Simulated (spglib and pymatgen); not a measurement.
CsHgBr3 in C2/c

```cif
data_Br36Cs12Hg12
_chemical_formula_sum 'Cs12 Hg12 Br36'
_space_group_name_H-M_alt 'C2/c'
_space_group_IT_number 15
_space_group_name_Hall '-C 2yc'
_cell_length_a 23.93494
_cell_length_b 8.08011
_cell_length_c 14.50937
_cell_angle_alpha 90.000
_cell_angle_beta 125.323
_cell_angle_gamma 90.000
loop_
_atom_site_label
_atom_site_type_symbol
_atom_site_symmetry_multiplicity
_atom_site_Wyckoff_symbol
_atom_site_fract_x
_atom_site_fract_y
_atom_site_fract_z
_atom_site_occupancy
Cs1 Cs 4 c 0.25000 0.25000 0.00000 1
Cs2 Cs 8 f 0.08888 0.27298 0.18055 1
Hg1 Hg 4 e 0.00000 0.24947 0.75000 1
Hg2 Hg 8 f 0.16392 0.74120 0.07762 1
Br1 Br 8 f 0.40978 0.30003 0.28555 1
Br2 Br 8 f 0.08474 0.02230 0.45932 1
Br3 Br 8 f 0.25551 0.06705 0.24781 1
Br4 Br 4 d 0.25000 0.25000 0.50000 1
Br5 Br 8 f 0.42366 0.01681 0.06734 1
```

Question: How many optical modes are there at Γ, of which symmetry, and which show in IR and Raman spectra?

Answer: Point group 2/m, 30 atoms in the primitive cell, 90 modes. Γ = 19Ag + 20Bg + 25Au + 26Bu. Acoustic: Au + 2Bu. IR active: 24Au + 24Bu. Raman active: 19Ag + 20Bg. Silent: none. (Labels as in phonopy's character tables, standard setting.)

Structure: Materials Project mp-1194175, relaxed with DFT. Worked out with spglib and pymatgen to 0.01 Å.
